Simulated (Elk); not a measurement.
**CrAuS2: which magnetic order is lowest**

Does CrAuS2 prefer parallel or opposed moments, or none?

Program: Elk 11.2.3 (patched build). Level of theory: PBE; all-electron APW+lo, Dirac cores, scalar-relativistic bands. Results are calculated unless marked as measured.

## Step 1: Starting point

Symmetry: R3m, No. 160, trigonal system. The conventional cell has a = 3.482 Å, b = 3.482 Å, c = 21.463 Å, α = 90.00°, β = 90.00°, γ = 120.00°. Nearest to Cr lie 6 S at 2.37 to 2.38 Å. Nearest to S lie 1 Au at 2.31 Å and 3 Cr at 2.38 Å. S has 1 Au at 2.31 Å and 3 Cr at 2.37 Å nearest. Nearest to Au lie 2 S at 2.31 Å. Farther neighbours and most contacts between anions are not listed.

## Step 2: Order 1, typed as ferro +

Parallel moments need no larger cell; this start tests for a ferromagnetic state only.

Moments are seeded by fields in the spheres (the last three columns under atoms), set against the wanted direction and reduced each loop.

Contents of elk.in:

```
tasks
  0

xctype
  20

rgkmax
  7.0

nempty
  8

swidth
  0.001

reducebf
  0.6

epsengy
  1e-05

maxscl
  100

lmaxi
  2

spinpol
  .true.

sppath
  './'

avec
  3.29029664189 1.89965365191 13.51973060422
  -3.29029664189 1.89965365191 13.51973060422
  0.00000000000 -3.79930730382 13.51973060422

atoms
  3
  'Cr.in'
  1
  0.3332666667 0.3332666667 0.3332666667   0.000000 0.000000 -0.225000
  'S.in'
  2
  0.9403000000 0.9403000000 0.9403000000   0.000000 0.000000 0.000000
  0.7253000000 0.7253000000 0.7253000000   0.000000 0.000000 0.000000
  'Au.in'
  1
  0.8327000000 0.8327000000 0.8327000000   0.000000 0.000000 0.000000

ngridk
  6 6 6
```

Run with:

```console
> OMP_NUM_THREADS=4 elk
```

Numbers of over 12 decimals in the logs are rounded to 6 here.

Log:

```text
Warning(init1): few empty states an atom for a second variation :    8.000000000
 they are its basis, with spin, DFT+U, afieldc (12 by default), in Hartree-Fock and RDMFT; 30 and more for pressures
Warning(gndstate): core states of species 2 leak from the muffin-tin :   0.5359681578E-03
Warning(gndstate): core states of species 3 leak from the muffin-tin :   0.7978941647E-03

--- INFO.OUT ---
┌─────────────────────────┐
│ Elk code version 11.2.3 │
└─────────────────────────┘

All units are atomic (Hartree, Bohr, etc.)

┌─────────────────────────────────────────────────┐
│ Ground-state run starting from atomic densities │
└─────────────────────────────────────────────────┘

Lattice vectors :
   3.290296642       1.899653652       13.51973060
  -3.290296642       1.899653652       13.51973060
   0.000000000      -3.799307304       13.51973060

Reciprocal lattice vectors :
  0.9548052943      0.5512570937      0.1549139671
 -0.9548052943      0.5512570937      0.1549139671
 -0.3536067595E-18  -1.102514187      0.1549139671

Unit cell volume      :    507.0242944
Brillouin zone volume :   0.4892274713

Muffin-tin inner radius fraction :   0.1000000000E-01

Nuclei treated as point charges

Species : 1 (Cr)
 parameters loaded from : Cr.in
 name : chromium
 nuclear charge    :   -24.00000000
 electronic charge :    24.00000000
 atomic mass :    94783.09202
 muffin-tin radius :    2.400000000
 number of radial points in muffin-tin :    993
 inner part over the whole radius :   0.9857795597E-02
 number on inner part of muffin-tin    :    699
 approximate nuclear radius :   0.6987106690E-04
 number of mesh points to nuclear radius :    328
 atomic positions (lattice), magnetic fields (Cartesian) :
  1 :   0.00000000  0.00000000  0.00000000    0.00000000  0.00000000 -0.22500000

Species : 2 (S)
 parameters loaded from : S.in
 name : sulphur
 nuclear charge    :   -16.00000000
 electronic charge :    16.00000000
 atomic mass :    58450.91931
 muffin-tin radius :    1.894665168
 number of radial points in muffin-tin :    793
 inner part over the whole radius :   0.9958408939E-02
 number on inner part of muffin-tin    :    552
 approximate nuclear radius :   0.6195814986E-04
 number of mesh points to nuclear radius :    253
 atomic positions (lattice), magnetic fields (Cartesian) :
  1 :   0.60703333  0.60703333  0.60703333    0.00000000  0.00000000  0.00000000
  2 :   0.39203333  0.39203333  0.39203333    0.00000000  0.00000000  0.00000000

Species : 3 (Au)
 parameters loaded from : Au.in
 name : gold
 nuclear charge    :   -79.00000000
 electronic charge :    79.00000000
 atomic mass :    359048.0562
 muffin-tin radius :    2.411392032
 number of radial points in muffin-tin :   1393
 inner part over the whole radius :   0.9886020334E-02
 number on inner part of muffin-tin    :    996
 approximate nuclear radius :   0.1033733540E-03
 number of mesh points to nuclear radius :    528
 atomic positions (lattice), magnetic fields (Cartesian) :
  1 :   0.49943333  0.49943333  0.49943333    0.00000000  0.00000000  0.00000000

Total number of atoms per unit cell :    4
Total muffin-tin volume :    173.6193301
 ratio of muffin-tin to unit cell volume :   0.3424280295

Spin treatment :
 spin-polarised
 global magnetic field (Cartesian) :    0.000000000       0.000000000       0.000000000
 collinear magnetisation in z-direction

Number of Bravais lattice symmetries :   12
Number of crystal symmetries         :    6
Crystal has no inversion symmetry
Complex Hermitian eigensolver will be used

k-point grid :      6     6     6
k-point offset :    0.000000000       0.000000000       0.000000000
k-point set is reduced with full crystal symmetry group
Total number of k-points :       56

Muffin-tin radius times maximum |G+k| :    7.000000000
 using average radius
Maximum |G+k| for APW functions       :    3.255540500
Maximum (1/2)|G+k|²                   :    5.299271973
Maximum |G| for potential and density :    12.00000000
Constant for pseudocharge density :    7
 order of it for each species :   14  14  14
 order of it for pair densities of each species (exact exchange by exxq0 0: 14) :   12   6  12
Radial integration step length :    1

G-vector grid sizes :     54    54    54
Number of G-vectors :    14793

Maximum angular momentum used for
 APW functions            :    8
 outer part of muffin-tin :    6
 inner part of muffin-tin :    2

Total nuclear charge    :   -135.0000000
Total core charge       :    78.00000000
Total valence charge    :    57.00000000
Total excess charge     :    0.000000000
Total electronic charge :    135.0000000

Effective Wigner radius, rₛ :   0.9642777160

Number of empty states         :     32
Total number of valence states :    122
Total number of core states    :     78

Third-order local-orbitals added for an l without core states : T
Total number of local-orbitals :     71

Exchange-correlation functional :     20     0     0
 Perdew-Burke-Ernzerhof, Phys. Rev. Lett. 77, 3865 (1996)
 gradient requirement :    1
 generalised gradient approximation (GGA)

Smearing type :    3
 Fermi-Dirac
Smearing width :   0.1000000000E-02
Effective electronic temperature (K) :    315.7750248

Mixing type :    3
 Broyden mixing, J. Phys. A: Math. Gen. 17, L317 (1984)

Kohn-Sham potential initialised from atomic data

┌──────────────────────────────┐
│ Self-consistent loop started │
└──────────────────────────────┘

┌─────────────────┐
│ Loop number : 1 │
└─────────────────┘

Energies :
 Fermi                       :     0.166326
 sum of occupied eigenvalues :     -12785.941241167
 electron kinetic            :      23739.482278890
 core electron kinetic       :      22742.609639118
 Coulomb                     :     -44172.772953244
 Coulomb potential           :     -35943.317604470
 nuclear-nuclear             :     -1621.8164744578
 electron-nuclear            :     -49186.939953228
 Hartree                     :      6635.9834744418
 Madelung                    :     -26201.114151009
 xc potential                :     -582.01967350761
 xc effective B-field        :    -0.92965334374363E-01
 external B-field            :      0.000000
 exchange                    :     -457.48504701952
 correlation                 :     -7.189147
 electron entropic           :    -0.40747558231551E-03
 total energy                :     -20897.965276343
 (external B-field energy excluded from total)

Density of states at Fermi energy :    124.5029646
 (states/Hartree/unit cell)

Estimated indirect band gap :   0.2792567534E-03
 from k-point 34 to k-point 11
Estimated direct band gap   :   0.1637760462E-02
 at k-point 34

Charges :
 core                        :    78.00000000
[...]
total charge                :    135.0000000
 error                       :   0.3179153282E-02

Moments :
 interstitial                :   0.3017343772
 muffin-tins
  species : 1 (Cr)
   atom 1                    :    2.077428795
  species : 2 (S)
   atom 1                    :   0.5929835084E-02
   atom 2                    :   0.5700934499E-02
  species : 3 (Au)
   atom 1                    :   0.5157288438E-01
 total in muffin-tins        :    2.140632449
 total moment                :    2.442366826

┌─────────────────┐
│ Loop number : 2 │
└─────────────────┘

Energies :
 Fermi                       :     0.164022
 sum of occupied eigenvalues :     -12786.148513631
 electron kinetic            :      23739.222668023
 core electron kinetic       :      22742.259793322
 Coulomb                     :     -44173.279283304
 Coulomb potential           :     -35943.079494787
 nuclear-nuclear             :     -1621.8164744578
 electron-nuclear            :     -49188.204417582
 Hartree                     :      6636.7416087362
 Madelung                    :     -26201.739535910
 xc potential                :     -582.19870392716
 xc effective B-field        :    -0.97071578933425E-01
 external B-field            :      0.000000
 exchange                    :     -457.52745136649
 correlation                 :     -7.189248
 electron entropic           :    -0.33951020405394E-03
 total energy                :     -20898.773654568
 (external B-field energy excluded from total)

Density of states at Fermi energy :    99.75366312
 (states/Hartree/unit cell)

Estimated indirect band gap :   0.6247395520E-03
 from k-point 16 to k-point 48
Estimated direct band gap   :   0.3762766053E-02
 at k-point 34

Charges :
 core                        :    78.00000000
 valence                     :    57.00000000
 interstitial                :    8.522595044
 muffin-tins (core leakage)
  species : 1 (Cr)
   atom 1                    :    21.93385513     ( -0.2234878504E-06)
  species : 2 (S)
   atom 1                    :    13.90257121     (  0.5358685890E-03)
   atom 2                    :    13.90911650     (  0.5361634422E-03)
  species : 3 (Au)
   atom 1                    :    76.73186212     (  0.8538259308E-03)
 total in muffin-tins        :    126.4774050
 total calculated charge     :    134.9968241
 total charge                :    135.0000000
 error                       :   0.3175879336E-02

Moments :
 interstitial                :   0.3001152596
 muffin-tins
  species : 1 (Cr)
   atom 1                    :    2.125322804
  species : 2 (S)
   atom 1                    :   0.4996836903E-02
   atom 2                    :   0.4741716978E-02
  species : 3 (Au)
   atom 1                    :   0.5154601499E-01
 total in muffin-tins        :    2.186607372
 total moment                :    2.486722632

RMS change in Kohn-Sham potential (target) :    2.372803959     (  0.1000000000E-05)
Absolute change in total energy (target)   :   0.8083782246     (  0.1000000000E-04)

[... loops 3 to 20 left out ...]

┌──────────────────┐
│ Loop number : 21 │
└──────────────────┘

Energies :
 Fermi                       :     0.232189
 sum of occupied eigenvalues :     -12779.646423694
 electron kinetic            :      23752.798356781
 core electron kinetic       :      22742.129327657
 Coulomb                     :     -44184.382022356
 Coulomb potential           :     -35924.376994012
 nuclear-nuclear             :     -1621.8164744578
 electron-nuclear            :     -49229.350698293
 Hartree                     :      6666.7851503947
 Madelung                    :     -26222.193525350
 xc potential                :     -607.90052463485
 xc effective B-field        :    -0.167262
 external B-field            :      0.000000
 exchange                    :     -458.48808366357
 correlation                 :     -7.195625
 electron entropic           :    -0.54189335310788E-06
 total energy                :     -20897.267375226
 (external B-field energy excluded from total)

Density of states at Fermi energy :   0.7958898829E-01
 (states/Hartree/unit cell)

Estimated indirect band gap :   0.1133611252E-01
 from k-point 50 to k-point 1
Estimated direct band gap   :   0.3459532731E-01
 at k-point 6

Charges :
 core                        :    78.00000000
 valence                     :    57.00000000
 interstitial                :    7.860303199
 muffin-tins (core leakage)
  species : 1 (Cr)
   atom 1                    :    22.80069069     ( -0.2234885432E-06)
  species : 2 (S)
   atom 1                    :    13.58235354     (  0.5356134699E-03)
   atom 2                    :    13.58780730     (  0.5359681400E-03)
  species : 3 (Au)
   atom 1                    :    77.16884527     (  0.7978941853E-03)
 total in muffin-tins        :    127.1396968
 total calculated charge     :    134.9969830
 total charge                :    135.0000000
 error                       :   0.3016998609E-02

Moments :
 interstitial                :   0.2312406145
 muffin-tins
  species : 1 (Cr)
   atom 1                    :    2.809802041
  species : 2 (S)
   atom 1                    :  -0.2951107727E-01
   atom 2                    :  -0.3065249719E-01
  species : 3 (Au)
   atom 1                    :   0.1903640331E-01
 total in muffin-tins        :    2.768674870
 total moment                :    2.999915484

RMS change in Kohn-Sham potential (target) :   0.7733915397E-07 (  0.1000000000E-05)
Absolute change in total energy (target)   :   0.8838618669E-05 (  0.1000000000E-04)

Convergence targets achieved

┌──────────────────┐
│ Loop number : 22 │
└──────────────────┘

Energies :
 Fermi                       :     0.232189
 sum of occupied eigenvalues :     -12779.646425072
 electron kinetic            :      23752.798354364
 core electron kinetic       :      22742.129325492
 Coulomb                     :     -44184.382021910
 Coulomb potential           :     -35924.376994744
 nuclear-nuclear             :     -1621.8164744578
 electron-nuclear            :     -49229.350696630
 Hartree                     :      6666.7851491779
 Madelung                    :     -26222.193524537
 xc potential                :     -607.90052297503
 xc effective B-field        :    -0.167262
 external B-field            :      0.000000
 exchange                    :     -458.48808356944
 correlation                 :     -7.195625
 electron entropic           :    -0.54190273353435E-06
 total energy                :     -20897.267377122
 (external B-field energy excluded from total)

Density of states at Fermi energy :   0.7959057910E-01
 (states/Hartree/unit cell)

Estimated indirect band gap :   0.1133607127E-01
 from k-point 50 to k-point 1
Estimated direct band gap   :   0.3459526826E-01
 at k-point 2

Charges :
 core                        :    78.00000000
 valence                     :    57.00000000
 interstitial                :    7.860303200
 muffin-tins (core leakage)
  species : 1 (Cr)
   atom 1                    :    22.80069096     ( -0.2234884136E-06)
  species : 2 (S)
   atom 1                    :    13.58235349     (  0.5356134842E-03)
   atom 2                    :    13.58780716     (  0.5359681578E-03)
  species : 3 (Au)
   atom 1                    :    77.16884520     (  0.7978941647E-03)
 total in muffin-tins        :    127.1396968
 total calculated charge     :    134.9969830
 total charge                :    135.0000000
 error                       :   0.3016998424E-02

Moments :
 interstitial                :   0.2312416190
 muffin-tins
  species : 1 (Cr)
   atom 1                    :    2.809799907
  species : 2 (S)
   atom 1                    :  -0.2951053831E-01
   atom 2                    :  -0.3065188380E-01
  species : 3 (Au)
   atom 1                    :   0.1903637813E-01
 total in muffin-tins        :    2.768673864
 total moment                :    2.999915483

┌──────────────────────────────┐
│ Self-consistent loop stopped │
└──────────────────────────────┘

Warning : core states of species 2 leak from the muffin-tin :   0.5359681578E-03

Warning : core states of species 3 leak from the muffin-tin :   0.7978941647E-03

Wrote STATE.OUT
```

Elapsed: 4.1 min, on 4 threads of Arm Neoverse V1, shared host; peak memory 0.57 GiB.

Spin moment in the muffin-tin sphere by atom:

```csv
atom,spin moment in the muffin-tin sphere (μB)
Cr1,2.81
S2,-0.03
S3,-0.03
Au4,0.02
```

This step gave:

* density of states at the Fermi level: 0.002925 states/eV/cell
* moment between the spheres: 0.2312 μB
* magnetization: 3.000 μB
* final state: ferromagnetic

After 22 cycles the largest moment stands at 2.81 μB.

(Continued in part 2 of 2.)

[Logs and program files are shortened in this print: banners, set-up blocks, solver, clock and traceback lines can be left out without a mark of their own.]

[Logs are printed without paths, hosts, clocks, repeated set-up lines and the standing remarks that a program may print on its own settings, such as how far it seeks lower states.]

[Hosts, paths, dates, database ids (printed as entryN), source tags and the programs' standing remarks are cut or masked in the printed files.]

[Where a cell is said to come from a database of computed structures, the database is the Materials Project.]
